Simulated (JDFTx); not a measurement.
An input for JDFTx (a modified build) (HfCd(001), CANDLE, water, 1 M NaCl; bohr, hartree) and the course of its log:

```
lattice \
  5.7584868305 0.0000000000 0.0000000000 \
  0.0000000000 5.7584868305 0.0000000000 \
  0.0000000000 0.0000000000 43.4637008664
coords-type Lattice
ion Cd 0.0000000000 0.5000000000 -0.0488120100 0
ion Cd 0.5000000000 0.0000000000 0.0488120100 0
ion Hf 0.5000000000 0.0000000000 -0.1474919235 0
ion Hf 0.0000000000 0.5000000000 0.1474919235 0
ion-species pseudo/cd_pbe_v1.upf
ion-species pseudo/hf_pbe_v1.upf
elec-cutoff 20 100
elec-ex-corr gga-PBE
coulomb-interaction Slab 001
coulomb-truncation-embed 0 0 0
kpoint-folding 8 8 1
elec-smearing Fermi 0.01
elec-n-bands 34
target-mu -0.119068
electronic-scf nIterations 100 energyDiffThreshold 1e-07
fluid LinearPCM
pcm-variant CANDLE
fluid-solvent H2O
fluid-cation Na+ 1
fluid-anion Cl- 1
fluid-minimize nIterations 400 knormThreshold 1e-12
wavefunction read f0.wfns
elec-initial-eigenvals f0.eigenvals
elec-initial-fillings read f0.fillings
fluid-initial-state f0.fluidState
dump-name f0_u2.$VAR
dump End State Ecomponents EigStats BandEigs Forces ElecDensity IonicPositions Fillings Kpoints Dtot FluidDebug BoundCharge FluidDensity
```

```
[one cycle in 5 is shown, and the last three; fluid-solver lines are left out]
	FillingsUpdate:  mu: -0.119068000  nElectrons: 50.029673
SCF: Cycle:  0   G: -187.629746367479555   dG: +6.414e-01   |Residual|: 1.010e-01   |deigs|: 2.310e-07
	FillingsUpdate:  mu: -0.119068000  nElectrons: 48.800276
SCF: Cycle:  5   G: -188.207574989494731   dG: +3.536e-02   |Residual|: 3.495e-02   |deigs|: 1.783e-03
	FillingsUpdate:  mu: -0.119068000  nElectrons: 50.098326
SCF: Cycle: 10   G: -187.580296787154964   dG: -5.688e-03   |Residual|: 1.076e-01   |deigs|: 1.277e-04
	FillingsUpdate:  mu: -0.119068000  nElectrons: 49.556767
SCF: Cycle: 15   G: -187.961245871616882   dG: -2.670e-03   |Residual|: 7.005e-02   |deigs|: 3.018e-04
	FillingsUpdate:  mu: -0.119068000  nElectrons: 49.128607
SCF: Cycle: 20   G: -188.069096987211793   dG: +8.548e-02   |Residual|: 5.753e-02   |deigs|: 2.335e-03
	FillingsUpdate:  mu: -0.119068000  nElectrons: 45.881215
SCF: Cycle: 25   G: -187.204387167691294   dG: +9.282e-01   |Residual|: 9.567e-02   |deigs|: 2.656e-02
	FillingsUpdate:  mu: -0.119068000  nElectrons: 44.739494
SCF: Cycle: 30   G: -185.570896849117474   dG: +1.899e-01   |Residual|: 1.503e-01   |deigs|: 1.211e-03
	FillingsUpdate:  mu: -0.119068000  nElectrons: 47.236483
SCF: Cycle: 35   G: -188.077925761744297   dG: +2.673e-02   |Residual|: 3.558e-02   |deigs|: 1.216e-03
	FillingsUpdate:  mu: -0.119068000  nElectrons: 48.730588
SCF: Cycle: 40   G: -188.223228588916129   dG: -6.554e-02   |Residual|: 3.785e-02   |deigs|: 2.784e-03
	FillingsUpdate:  mu: -0.119068000  nElectrons: 48.444756
SCF: Cycle: 45   G: -188.184335881065692   dG: +7.894e-02   |Residual|: 3.845e-02   |deigs|: 6.422e-03
	FillingsUpdate:  mu: -0.119068000  nElectrons: 47.653311
SCF: Cycle: 50   G: -188.259574938351989   dG: -1.905e+00   |Residual|: 9.973e-03   |deigs|: 2.348e-02
	FillingsUpdate:  mu: -0.119068000  nElectrons: 47.803033
SCF: Cycle: 55   G: -188.247131355522612   dG: -1.825e-02   |Residual|: 2.120e-02   |deigs|: 1.185e-03
	FillingsUpdate:  mu: -0.119068000  nElectrons: 47.453245
SCF: Cycle: 60   G: -188.215215215315993   dG: -6.554e-01   |Residual|: 1.925e-02   |deigs|: 9.676e-03
	FillingsUpdate:  mu: -0.119068000  nElectrons: 49.360220
SCF: Cycle: 65   G: -187.949395921331700   dG: +3.103e-01   |Residual|: 7.865e-02   |deigs|: 1.177e-02
	FillingsUpdate:  mu: -0.119068000  nElectrons: 46.676416
SCF: Cycle: 70   G: -187.852201266541357   dG: -6.321e-02   |Residual|: 5.626e-02   |deigs|: 1.520e-03
	FillingsUpdate:  mu: -0.119068000  nElectrons: 46.151141
SCF: Cycle: 75   G: -187.407343564008698   dG: +5.338e-01   |Residual|: 8.338e-02   |deigs|: 6.109e-03
	FillingsUpdate:  mu: -0.119068000  nElectrons: 47.125102
SCF: Cycle: 80   G: -187.973653125214071   dG: -3.217e+00   |Residual|: 4.391e-02   |deigs|: 2.122e-02
	FillingsUpdate:  mu: -0.119068000  nElectrons: 48.429646
SCF: Cycle: 85   G: -188.238659891182465   dG: -1.561e-01   |Residual|: 2.695e-02   |deigs|: 5.722e-03
	FillingsUpdate:  mu: -0.119068000  nElectrons: 46.413364
SCF: Cycle: 90   G: -187.803805458144012   dG: +4.448e-01   |Residual|: 6.563e-02   |deigs|: 1.453e-02
	FillingsUpdate:  mu: -0.119068000  nElectrons: 46.228565
SCF: Cycle: 95   G: -187.501403516496083   dG: +5.274e-01   |Residual|: 7.756e-02   |deigs|: 6.567e-03
	FillingsUpdate:  mu: -0.119068000  nElectrons: 46.401202
SCF: Cycle: 97   G: -187.691267949975355   dG: +2.956e-01   |Residual|: 6.769e-02   |deigs|: 4.134e-03
	FillingsUpdate:  mu: -0.119068000  nElectrons: 47.335692
SCF: Cycle: 98   G: -188.181563717393914   dG: -4.903e-01   |Residual|: 2.593e-02   |deigs|: 8.690e-03
	FillingsUpdate:  mu: -0.119068000  nElectrons: 46.991363
SCF: Cycle: 99   G: -187.961481688152787   dG: +2.201e-01   |Residual|: 5.118e-02   |deigs|: 4.455e-03
SCF: None of the convergence criteria satisfied after 100 iterations.
IonicMinimize: Iter:   0  G: -187.961481688152787  |grad|_K:  0.000e+00
IonicMinimize: Converged (|grad|_K<1.000000e-04).
```

This run gave no converged result. The electronic loop ended without meeting its threshold, so the last energy, electron count and forces aren't results.
